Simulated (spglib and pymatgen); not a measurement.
**Gd₂Mo₂C₃: a form to analyse**

```cif
data_C6Gd4Mo4
_chemical_formula_sum 'Gd4 Mo4 C6'
_space_group_name_H-M_alt 'C2/m'
_space_group_IT_number 12
_space_group_name_Hall '-C 2y'
_cell_length_a 11.90323
_cell_length_b 3.36199
_cell_length_c 5.76694
_cell_angle_alpha 90.000
_cell_angle_beta 113.474
_cell_angle_gamma 90.000
loop_
_atom_site_label
_atom_site_type_symbol
_atom_site_symmetry_multiplicity
_atom_site_Wyckoff_symbol
_atom_site_fract_x
_atom_site_fract_y
_atom_site_fract_z
_atom_site_occupancy
Gd1 Gd 4 i 0.39160 0.00000 0.18150 1
Mo1 Mo 4 i 0.15800 0.00000 0.32438 1
C1 C 2 a 0.00000 0.00000 0.00000 1
C2 C 4 i 0.25030 0.00000 0.73048 1
```

Task: Compute the powder pattern for Cu Kα1 radiation (λ = 1.54056 Å).

Result: Simulated powder pattern, Cu Kα1, λ = 1.54056 Å (kinematic, ideal powder, no thermal factors, no anomalous dispersion; the 30 strongest lines at most, above 1 %, up to 2θ = 90°):

| 2θ (°) | d (Å) | I/Imax (%) | hkl |
|---|---|---|---|
| 27.74 | 3.213 | 29 | (201)+(110) |
| 30.26 | 2.952 | 31 | (-4 0 1) |
| 30.79 | 2.901 | 18 | (-1 1 1) |
| 31.13 | 2.871 | 38 | (-2 0 2) |
| 32.78 | 2.730 | 43 | (400) |
| 33.86 | 2.645 | 29 | (002) |
| 34.28 | 2.614 | 100 | (111) |
| 35.70 | 2.513 | 96 | (-3 1 1) |
| 36.68 | 2.448 | 16 | (-4 0 2) |
| 42.78 | 2.112 | 12 | (-3 1 2) |
| 43.53 | 2.078 | 22 | (202) |
| 48.05 | 1.892 | 7.7 | (-6 0 2) |
| 49.75 | 1.831 | 23 | (510) |
| 54.55 | 1.681 | 19 | (020) |
| 55.18 | 1.663 | 22 | (-3 1 3) |
| 56.46 | 1.628 | 9.5 | (-1 1 3) |
| 58.54 | 1.575 | 15 | (511) |
| 62.18 | 1.492 | 15 | (-7 1 2) |
| 62.98 | 1.475 | 15 | (113) |
| 63.16 | 1.471 | 10 | (-8 0 1) |
| 63.65 | 1.461 | 7.4 | (-4 2 1) |
| 64.15 | 1.451 | 9.9 | (-2 2 2) |
| 65.12 | 1.431 | 12 | (420) |
| 65.63 | 1.421 | 8.8 | (-2 0 4) |
| 65.77 | 1.419 | 8.1 | (022) |
| 71.77 | 1.314 | 7.7 | (512)+(421) |
| 72.23 | 1.307 | 9.3 | (222) |
| 79.22 | 1.208 | 7.1 | (-7 1 4) |
| 84.91 | 1.141 | 8.6 | (910) |
| 88.20 | 1.107 | 8.3 | (-8 2 1) |

The structure is the DFT-relaxed one (GGA, GGA+U or r2SCAN) of Materials Project entry mp-12039. Analysis: spglib and pymatgen, 0.01 Å.
